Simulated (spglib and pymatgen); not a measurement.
# GdCBr: a form to analyse

The cell below is in an arbitrary setting: basis, origin, orientation and order of atoms are not standard.

```yaml
crystal:
  lattice:
    - [-0.82678, -3.84934, 10.14303]
    - [0.00000, 3.84934, 0.00000]
    - [-3.53334, 1.92467, 0.00000]
  atoms:
    - { symbol: Br, position: [0.71774, 0.88805, 0.00231] }
    - { symbol: Br, position: [0.37992, 0.19563, 0.71151] }
    - { symbol: C, position: [0.08498, 0.50376, 0.50537] }
    - { symbol: C, position: [0.01268, 0.57992, 0.20845] }
    - { symbol: Gd, position: [0.90357, 0.75245, 0.64517] }
    - { symbol: Gd, position: [0.19409, 0.33123, 0.06865] }
```

**Question.** Reduce this cell to its standard setting and name the space group.

**Answer.** Monoclinic, point group 2/m, Pearson symbol mS12; the primitive cell holds 6 atoms. Sites, in one of the equivalent choices of origin:

Space group C2/m (No. 12); a = 7.067 Å, b = 3.849 Å, c = 10.177 Å, α = 90.00°, β = 94.66°, γ = 90.00°

| atom | site | symmetry | x | y | z |
|---|---|---|---|---|---|
| Gd | 4i | m | 0.1441 | 0.0000 | 0.1453 |
| C | 4i | m | 0.4258 | 0.0000 | 0.0362 |
| Br | 4i | m | 0.1773 | 0.0000 | 0.6689 |

Coordinates from mp-567572 of the Materials Project (computed, not measured). Analysis: spglib and pymatgen, 0.01 Å.
